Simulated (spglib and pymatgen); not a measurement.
FeCl$_{3}$: trigonal, a = 6.1004 Å, b = 6.1004 Å, c = 17.9383 Å, α = 90.00°, β = 90.00°, γ = 120.00°.

Problem. Give the spacings of the planes (3 -2 3) and (2 0 -1) and the angle between them.

Solution. d(3 -2 3) = 1.894 Å, d(2 0 -1) = 2.613 Å, angle between normals 48.5°; both lie in the zone [294].

Problem. Give the spacings of the planes (-1 3 1) and (112) and the angle between them.

Solution. d(-1 3 1) = 1.985 Å, d(112) = 2.888 Å, angle between normals 49.3°; both lie in the zone [5 3 -4].

Problem. Give the spacings of the planes (1 2 -2) and (131) and the angle between them.

Solution. d(1 2 -2) = 1.949 Å, d(131) = 1.460 Å, angle between normals 18.0°; both lie in the zone [8 -3 1].

Coordinates from mp-583463 of the Materials Project (computed, not measured). Analysis: spglib and pymatgen, 0.01 Å.
